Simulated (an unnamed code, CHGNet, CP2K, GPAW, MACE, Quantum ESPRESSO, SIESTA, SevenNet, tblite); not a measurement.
# CP2K runs on Ge(100) slab, H on the bottom face, dimerised (64 atoms), part 2 of 3

How do the settings of CP2K change the result for Ge(100) slab, H on the bottom face, dimerised (64 atoms)? A plane-wave run serves as the yardstick.

Program: CP2K 2026.2; the method stands at each step. Banners, paths, timers and routine set-up lines are dropped from the logs unmarked, and long logs keep their key lines alone; longer cuts are marked.

So far. Step 2 (PBE, DZVP-MOLOPT-SR, 450/50 Ry, diagonalisation): Forces lie 8.9 % from the reference's. Step 3 (PBE, TZVP-MOLOPT (SR for Ge), 450/50 Ry …): Against the first run (8.9 %), the force difference from the reference is 5.5 %, with 912 basis functions against 704: the larger basis brings the forces nearer.

## (4) PBE, SZV-MOLOPT-SR, 450/50 Ry, diagonalisation

Method: Kohn-Sham DFT, PBE, GTH-PBE pseudopotentials, Gaussian and plane waves, SZV-MOLOPT-SR-GTH, diagonalisation.

The input, input.inp:

```
&GLOBAL
  PROJECT cell
  RUN_TYPE ENERGY_FORCE
  PRINT_LEVEL LOW
&END GLOBAL
&FORCE_EVAL
  METHOD QS
  &DFT
    BASIS_SET_FILE_NAME BASIS_MOLOPT
    POTENTIAL_FILE_NAME GTH_POTENTIALS
    &MGRID
      CUTOFF 450
      REL_CUTOFF 50
    &END MGRID
    &QS
      EPS_DEFAULT 1.0E-12
    &END QS
    &SCF
      SCF_GUESS ATOMIC
      EPS_SCF 1.0E-06
      MAX_SCF 200
      ADDED_MOS 26
      &DIAGONALIZATION
        ALGORITHM STANDARD
      &END DIAGONALIZATION
      &SMEAR ON
        METHOD FERMI_DIRAC
        ELECTRONIC_TEMPERATURE [K] 580
      &END SMEAR
      &MIXING
        METHOD BROYDEN_MIXING
        ALPHA 0.15
        NBROYDEN 8
      &END MIXING
      &PRINT
        &RESTART OFF
        &END RESTART
      &END PRINT
    &END SCF
    &XC
      &XC_FUNCTIONAL PBE
      &END XC_FUNCTIONAL
    &END XC
    &PRINT
      &MULLIKEN ON
      &END MULLIKEN
      &LOWDIN ON
      &END LOWDIN
      &MO ON
        EIGENVALUES T
        OCCUPATION_NUMBERS T
        MO_INDEX_RANGE 93 116
        &EACH
          QS_SCF 0
        &END EACH
        ADD_LAST NUMERIC
      &END MO
    &END PRINT
  &END DFT
  &SUBSYS
    &CELL
      A 16.00324 0.00000 0.00000
      B 0.00000 8.00162 0.00000
      C 0.00000 0.00000 17.95585
    &END CELL
    &COORD
[... 64 atom lines left out: the same atoms as in the first run ...]
    &END COORD
    &KIND Ge
      BASIS_SET SZV-MOLOPT-SR-GTH-q4
      POTENTIAL GTH-PBE-q4
    &END KIND
    &KIND H
      BASIS_SET SZV-MOLOPT-SR-GTH-q1
      POTENTIAL GTH-PBE-q1
    &END KIND
  &END SUBSYS
  &PRINT
    &FORCES ON
    &END FORCES
  &END PRINT
&END FORCE_EVAL
```

Run with:

```bash
$ OMP_NUM_THREADS=1 cp2k.psmp -i input.inp > output.txt
```

Numbers of over 12 decimals in the logs are rounded to 6 here.

Output:

```text
CP2K| version string:                                       CP2K version 2026.2
 CP2K| Input file name                                                 input.inp
 GLOBAL| Basis set file name                                        BASIS_MOLOPT
 GLOBAL| Potential file name                                      GTH_POTENTIALS
 GLOBAL| Run type                                                   ENERGY_FORCE
 GLOBAL| Total number of message passing processes                             1
 GLOBAL| Number of threads for this process                                    1
 TOTAL NUMBERS AND MAXIMUM NUMBERS
  Total number of            - Atomic kinds:                                   2
                             - Atoms:                                         64
[... lines left out ...]
                        Smear method:                                FERMI_DIRAC
[... lines left out ...]
 Number of electrons:                                                        208
[... lines left out ...]
  Step     Update method    Convergence         Total energy    Change
[... lines left out ...]
  *** SCF run converged in    37 steps ***
[... lines left out ...]
  Fermi energy:                                                 0.069147
  Total energy:                                              -195.117606
  Total energy (extrapolated to T->0):                       -195.115215
[... lines left out ...]
 MO|    116               0.184146               5.010878               0.000000
 MO| Sum:                                                             208.000000
 MO| E(Fermi):            0.069147 a.u.          1.881577 eV
 !-----------------------------------------------------------------------------!
                     Mulliken Population Analysis
 #  Atom  Element  Kind  Atomic population                           Net charge
       1     Ge       1          3.973460                              0.026540
       2     Ge       1          4.005638                             -0.005638
       3     Ge       1          4.010668                             -0.010668
[...]
# Total charge                            208.000000                 -0.000000
 !-----------------------------------------------------------------------------!
 LOWDIN POPULATION ANALYSIS
 #  Atom  Element  Kind  Atomic population                           Net charge
[...]
63     H        2          1.012567                             -0.012567
      64     H        2          1.007898                             -0.007898
 # Total charge                            208.000000                 -0.000000
 ENERGY| Total FORCE_EVAL ( QS ) energy [hartree]           -195.117610
 FORCES| Atomic forces [hartree/bohr]
 FORCES|   Atom     x               y               z               |f|
 FORCES|      1  4.21246581E-03 -1.41651585E-02  4.24547302E-03   1.53759756E-02
 FORCES|      2 -8.61033572E-03  5.41664801E-03  1.81061718E-03   1.03322936E-02
 FORCES|      3  6.17841265E-03 -4.62892067E-03 -6.00124569E-03   9.77827384E-03
[...]
FORCES|     63 -2.35126910E-04 -1.73915263E-02  1.24182394E-03   1.74373908E-02
 FORCES|     64  1.00816979E-03  3.61020581E-03 -5.96744385E-03   7.04701203E-03
 FORCES| Sum    -3.04498718E-06 -2.11954533E-06  5.02578390E-06
 FORCES| Total atomic force                                       6.24683305E-06
```

Numbers from this run, and their distance from the reference:

```
r.m.s. force component                  : 0.763 eV/Å
r.m.s. difference of force components   : 326.6 meV/Å
longest difference of force vectors     : 1013 meV/Å
force difference over r.m.s. force      : 53.11 %
slope of forces against the reference's : 1.129
correlation of force components         : 0.9096
```

This is a coarse setting, run to see what it loses.

Against the first run (8.9 %), the force difference from the reference is 53 %, with 208 basis functions against 704: the smaller basis costs accuracy.

The difference per atom is largest on H (0.91 eV/Å on average, against 0.35 on Ge).

## (5) PBE, DZVP-MOLOPT-SR, 450/70 Ry, diagonalisation

Method: Kohn-Sham DFT, PBE, GTH-PBE pseudopotentials, Gaussian and plane waves, DZVP-MOLOPT-SR-GTH, diagonalisation.

Changes to input.inp since step 4:

```diff
@@ -12,3 +12,3 @@
       CUTOFF 450
-      REL_CUTOFF 50
+      REL_CUTOFF 70
     &END MGRID
@@ -69,3 +69,3 @@
     &KIND Ge
-      BASIS_SET SZV-MOLOPT-SR-GTH-q4
+      BASIS_SET DZVP-MOLOPT-SR-GTH-q4
       POTENTIAL GTH-PBE-q4
@@ -73,3 +73,3 @@
     &KIND H
-      BASIS_SET SZV-MOLOPT-SR-GTH-q1
+      BASIS_SET DZVP-MOLOPT-SR-GTH-q1
       POTENTIAL GTH-PBE-q1
```

Run with:

```bash
$ OMP_NUM_THREADS=2 cp2k.psmp -i input.inp > output.txt
```

Output:

```text
CP2K| version string:                                       CP2K version 2026.2
 CP2K| Input file name                                                 input.inp
 GLOBAL| Basis set file name                                        BASIS_MOLOPT
 GLOBAL| Potential file name                                      GTH_POTENTIALS
[... lines left out ...]
                        Smear method:                                FERMI_DIRAC
[... lines left out ...]
 Number of electrons:                                                        208
[... lines left out ...]
  Step     Update method    Convergence         Total energy    Change
[... lines left out ...]
  *** SCF run converged in    33 steps ***
[... lines left out ...]
  Fermi energy:                                                -0.0071756
  Total energy:                                              -196.970722
  Total energy (extrapolated to T->0):                       -196.966900
[... lines left out ...]
 MO| E(Fermi):           -0.007176 a.u.         -0.195258 eV
[... lines left out ...]
      63     H        2          1.214994                             -0.214994
      64     H        2          1.230152                             -0.230152
 # Total charge                            208.000000                  0.000000
 ENERGY| Total FORCE_EVAL ( QS ) energy [hartree]           -196.970706
 FORCES| Atomic forces [hartree/bohr]
 FORCES|   Atom     x               y               z               |f|
 FORCES|      1  3.13867868E-03 -1.25167532E-02  5.25791910E-03   1.39343506E-02
 FORCES|      2 -5.60388159E-03  4.82943507E-03  4.54558417E-03   8.68269932E-03
 FORCES|      3  4.00677889E-03 -4.23731249E-03 -2.06249898E-03   6.18570903E-03
[...]
FORCES|     63 -2.88883800E-04 -2.12490761E-03 -5.67354976E-03   6.06529909E-03
 FORCES|     64  9.55188050E-04 -9.35148120E-03 -1.23097195E-02   1.54884402E-02
 FORCES| Sum    -1.85358150E-06 -1.72287258E-06  2.78026260E-06
 FORCES| Total atomic force                                       3.75950986E-06
```

Compared with the plane-wave run:

```
r.m.s. force component                          : 0.5963 eV/Å
r.m.s. difference of force components           : 54.68 meV/Å
longest difference of force vectors             : 193.7 meV/Å
force difference over r.m.s. force              : 8.892 %
slope of forces against the reference's         : 0.9662
correlation of force components                 : 0.9964
energy less the same-level run's                : 0 meV/atom
r.m.s. force difference from the same-level run : 0 meV/Å
```

Against the first run (8.9 %), the force difference from the reference is 8.9 %: the change moves forces by under 0.01 meV/Å r.m.s., so most of the difference comes from elsewhere.

## (6) PBE, DZVP-MOLOPT-SR, 630/50 Ry, diagonalisation

Method: Kohn-Sham DFT, PBE, GTH-PBE pseudopotentials, Gaussian and plane waves, DZVP-MOLOPT-SR-GTH, diagonalisation.

Changes to input.inp since step 5:

```diff
@@ -11,4 +11,5 @@
     &MGRID
-      CUTOFF 450
-      REL_CUTOFF 70
+      CUTOFF 630
+      REL_CUTOFF 50
+      NGRIDS 5
     &END MGRID
@@ -65,5 +66,6 @@
     &END CELL
-    &COORD
-[... 64 atom lines left out: the same atoms as in the first run ...]
-    &END COORD
+    &TOPOLOGY
+      COORD_FILE_NAME structure.xyz
+      COORD_FILE_FORMAT XYZ
+    &END TOPOLOGY
     &KIND Ge
```

The input, structure.xyz:

```xyz
64

[... 64 atom lines left out: the same atoms as in the first run ...]
```

Output:

```text
CP2K| version string:                                       CP2K version 2026.2
 CP2K| Input file name                                                 input.inp
 GLOBAL| Basis set file name                                        BASIS_MOLOPT
 GLOBAL| Potential file name                                      GTH_POTENTIALS
[... lines left out ...]
                        Smear method:                                FERMI_DIRAC
[... lines left out ...]
 Number of electrons:                                                        208
[... lines left out ...]
  Step     Update method    Convergence         Total energy    Change
[... lines left out ...]
  *** SCF run converged in    33 steps ***
[... lines left out ...]
  Fermi energy:                                                -0.0071756
  Total energy:                                              -196.970722
  Total energy (extrapolated to T->0):                       -196.966900
[... lines left out ...]
 MO| E(Fermi):           -0.007176 a.u.         -0.195258 eV
[... lines left out ...]
      63     H        2          1.214994                             -0.214994
      64     H        2          1.230152                             -0.230152
 # Total charge                            208.000000                  0.000000
 ENERGY| Total FORCE_EVAL ( QS ) energy [hartree]           -196.970706
 FORCES| Atomic forces [hartree/bohr]
 FORCES|   Atom     x               y               z               |f|
 FORCES|      1  3.13870593E-03 -1.25167539E-02  5.25790853E-03   1.39343534E-02
 FORCES|      2 -5.60386314E-03  4.82941954E-03  4.54557229E-03   8.68267255E-03
 FORCES|      3  4.00678524E-03 -4.23732124E-03 -2.06247185E-03   6.18571010E-03
[...]
FORCES|     63 -2.88573630E-04 -2.12434898E-03 -5.67420646E-03   6.06570295E-03
 FORCES|     64  9.55874530E-04 -9.35109186E-03 -1.23094041E-02   1.54879968E-02
 FORCES| Sum     8.06769203E-07 -3.01391632E-07 -5.42755404E-07
 FORCES| Total atomic force                                       1.01798668E-06
```

Compared with the plane-wave run:

```
r.m.s. force component                          : 0.5963 eV/Å
r.m.s. difference of force components           : 54.68 meV/Å
longest difference of force vectors             : 193.7 meV/Å
force difference over r.m.s. force              : 8.892 %
slope of forces against the reference's         : 0.9662
correlation of force components                 : 0.9964
energy less the same-level run's                : -0.0001 meV/atom
r.m.s. force difference from the same-level run : 0.012 meV/Å
```

Against the first run (8.9 %), the force difference from the reference is 8.9 %: the change moves forces by 0.012 meV/Å r.m.s., so most of the difference comes from elsewhere.

## (7) LDA, DZVP-MOLOPT-SR, 450/50 Ry, diagonalisation

Method: Kohn-Sham DFT, LDA, GTH-PADE pseudopotentials, Gaussian and plane waves, DZVP-MOLOPT-SR-GTH, diagonalisation.

Changes to input.inp since step 6:

```diff
@@ -11,5 +11,4 @@
     &MGRID
-      CUTOFF 630
+      CUTOFF 450
       REL_CUTOFF 50
-      NGRIDS 5
     &END MGRID
@@ -41,3 +40,3 @@
     &XC
-      &XC_FUNCTIONAL PBE
+      &XC_FUNCTIONAL PADE
       &END XC_FUNCTIONAL
@@ -66,9 +65,33 @@
     &END CELL
-    &TOPOLOGY
-      COORD_FILE_NAME structure.xyz
-      COORD_FILE_FORMAT XYZ
-    &END TOPOLOGY
+    &COORD
+      SCALED
+      Ge 0.12606 0.25051 0.32667
+      Ge 0.00215 0.24699 0.40412
+      Ge 0.00001 0.49928 0.48454
+      Ge 0.12589 0.00659 0.56246
+      Ge 0.12593 0.25153 0.64358
+      Ge 0.00063 0.35203 0.71933
+      Ge 0.12772 0.74774 0.32805
+      Ge 0.00098 0.75147 0.40564
+      Ge 0.99898 0.99893 0.48554
+      Ge 0.12876 0.50427 0.56212
+      Ge 0.12362 0.74897 0.64748
+      Ge 0.00530 0.65008 0.68293
+      Ge 0.37787 0.25327 0.32580
+      Ge 0.25037 0.24618 0.40739
+      Ge 0.25142 0.49782 0.48540
+      Ge 0.37732 0.99927 0.56427
+      Ge 0.37704 0.24972 0.64440
+      Ge 0.25069 0.34604 0.68388
+      Ge 0.37836 0.75067 0.32814
+      Ge 0.25399 0.75231 0.40502
+[... 40 atom lines left out ...]
+      H 0.87511 0.09533 0.27900
+      H 0.87346 0.40538 0.27801
+      H 0.87516 0.90082 0.28180
+      H 0.87623 0.59492 0.28067
+    &END COORD
     &KIND Ge
       BASIS_SET DZVP-MOLOPT-SR-GTH-q4
-      POTENTIAL GTH-PBE-q4
+      POTENTIAL GTH-PADE-q4
     &END KIND
@@ -76,3 +99,3 @@
       BASIS_SET DZVP-MOLOPT-SR-GTH-q1
-      POTENTIAL GTH-PBE-q1
+      POTENTIAL GTH-PADE-q1
     &END KIND
```

Output:

```text
CP2K| version string:                                       CP2K version 2026.2
 CP2K| Input file name                                                 input.inp
 GLOBAL| Basis set file name                                        BASIS_MOLOPT
 GLOBAL| Potential file name                                      GTH_POTENTIALS
[... lines left out ...]
                        Smear method:                                FERMI_DIRAC
[... lines left out ...]
 Number of electrons:                                                        208
[... lines left out ...]
  Step     Update method    Convergence         Total energy    Change
[... lines left out ...]
  *** SCF run converged in    33 steps ***
[... lines left out ...]
  Fermi energy:                                                -0.018663
  Total energy:                                              -199.812329
  Total energy (extrapolated to T->0):                       -199.808573
[... lines left out ...]
 MO| E(Fermi):           -0.018663 a.u.         -0.507836 eV
[... lines left out ...]
      63     H        2          1.197127                             -0.197127
      64     H        2          1.213756                             -0.213756
 # Total charge                            208.000000                  0.000000
 ENERGY| Total FORCE_EVAL ( QS ) energy [hartree]           -199.812322
 FORCES| Atomic forces [hartree/bohr]
 FORCES|   Atom     x               y               z               |f|
 FORCES|      1  2.46577577E-03 -1.24225896E-02  9.78353633E-03   1.60036985E-02
 FORCES|      2 -5.35933489E-03  4.76844218E-03  4.56449072E-03   8.50265175E-03
 FORCES|      3  3.70660529E-03 -3.68803265E-03 -1.65360005E-03   5.48405878E-03
[...]
FORCES|     63 -1.71002958E-04 -5.34819479E-03 -1.38929313E-03   5.52834197E-03
 FORCES|     64  1.02404779E-03 -5.89206628E-03 -7.64082891E-03   9.70295756E-03
 FORCES| Sum    -1.26589895E-08  6.16711324E-09 -4.21261211E-08
 FORCES| Total atomic force                                       4.44172644E-08
```

Compared with the plane-wave run:

| Property | Result |
| --- | --- |
| r.m.s. force component | 0.5283 eV/Å |
| r.m.s. difference of force components | 182.9 meV/Å |
| longest difference of force vectors | 765.5 meV/Å |
| force difference over r.m.s. force | 29.74 % |
| slope of forces against the reference's | 0.8247 |
| correlation of force components | 0.9601 |

Against the first run (8.9 %), the force difference from the reference is 30 %; the model has changed, so this is no error of the program alone.

## (8) PBE, DZVP-MOLOPT-SR, 225/50 Ry, diagonalisation

Method: Kohn-Sham DFT, PBE, GTH-PBE pseudopotentials, Gaussian and plane waves, DZVP-MOLOPT-SR-GTH, diagonalisation.

Changes to input.inp since step 7:

```diff
@@ -11,3 +11,3 @@
     &MGRID
-      CUTOFF 450
+      CUTOFF 225
       REL_CUTOFF 50
@@ -40,3 +40,3 @@
     &XC
-      &XC_FUNCTIONAL PADE
+      &XC_FUNCTIONAL PBE
       &END XC_FUNCTIONAL
@@ -71,3 +71,3 @@
       BASIS_SET DZVP-MOLOPT-SR-GTH-q4
-      POTENTIAL GTH-PADE-q4
+      POTENTIAL GTH-PBE-q4
     &END KIND
@@ -75,3 +75,3 @@
       BASIS_SET DZVP-MOLOPT-SR-GTH-q1
-      POTENTIAL GTH-PADE-q1
+      POTENTIAL GTH-PBE-q1
     &END KIND
```

Run with:

```bash
$ OMP_NUM_THREADS=1 cp2k.psmp -i input.inp > output.txt
```

Output:

```text
CP2K| version string:                                       CP2K version 2026.2
 CP2K| Input file name                                                 input.inp
 GLOBAL| Basis set file name                                        BASIS_MOLOPT
 GLOBAL| Potential file name                                      GTH_POTENTIALS
[... lines left out ...]
                        Smear method:                                FERMI_DIRAC
[... lines left out ...]
 Number of electrons:                                                        208
[... lines left out ...]
  Step     Update method    Convergence         Total energy    Change
[... lines left out ...]
  *** SCF run converged in    33 steps ***
[... lines left out ...]
  Fermi energy:                                                -0.00717617
  Total energy:                                              -196.970732
  Total energy (extrapolated to T->0):                       -196.966910
[... lines left out ...]
 MO| E(Fermi):           -0.007176 a.u.         -0.195273 eV
[... lines left out ...]
      63     H        2          1.214994                             -0.214994
      64     H        2          1.230152                             -0.230152
 # Total charge                            208.000000                  0.000000
 ENERGY| Total FORCE_EVAL ( QS ) energy [hartree]           -196.970715
 FORCES| Atomic forces [hartree/bohr]
 FORCES|   Atom     x               y               z               |f|
 FORCES|      1  3.13983913E-03 -1.25125125E-02  5.25715873E-03   1.39305161E-02
 FORCES|      2 -5.60459360E-03  4.82895027E-03  4.54563963E-03   8.68291827E-03
 FORCES|      3  4.00624235E-03 -4.23784426E-03 -2.06145300E-03   6.18537713E-03
[...]
FORCES|     63  5.98440165E-05 -2.25990425E-03 -5.75625171E-03   6.18426894E-03
 FORCES|     64  1.11276551E-03 -9.61153320E-03 -1.23151201E-02   1.56614814E-02
 FORCES| Sum     4.37208844E-04  4.92989378E-04  3.31103029E-04
 FORCES| Total atomic force                                       7.37441059E-04
```

Compared with the plane-wave run:

| Property | Result |
| --- | --- |
| r.m.s. force component | 0.5966 eV/Å |
| r.m.s. difference of force components | 55.23 meV/Å |
| longest difference of force vectors | 193.8 meV/Å |
| force difference over r.m.s. force | 8.98 % |
| slope of forces against the reference's | 0.9665 |
| correlation of force components | 0.9963 |
| energy less the same-level run's | -0.0042 meV/atom |
| r.m.s. force difference from the same-level run | 5.545 meV/Å |

This is a coarse setting, run to see what it loses.

Against the first run (8.9 %), the force difference from the reference is 9.0 %: the change moves forces by 5.5 meV/Å r.m.s., so most of the difference comes from elsewhere.

(Continued in part 3 of 3.)

[Also dropped from logs without a mark: logging warnings of Python, and SIESTA's first energy breakdown and zero terms.]

[Logs are printed without paths, hosts, clocks, repeated set-up lines and the standing remarks that a program may print on its own settings, such as how far it seeks lower states.]

[Hosts, paths, dates, database ids (printed as entryN), source tags and the programs' standing remarks are cut or masked in the printed files.]

[This study's Quantum ESPRESSO runs used version 7.5.]
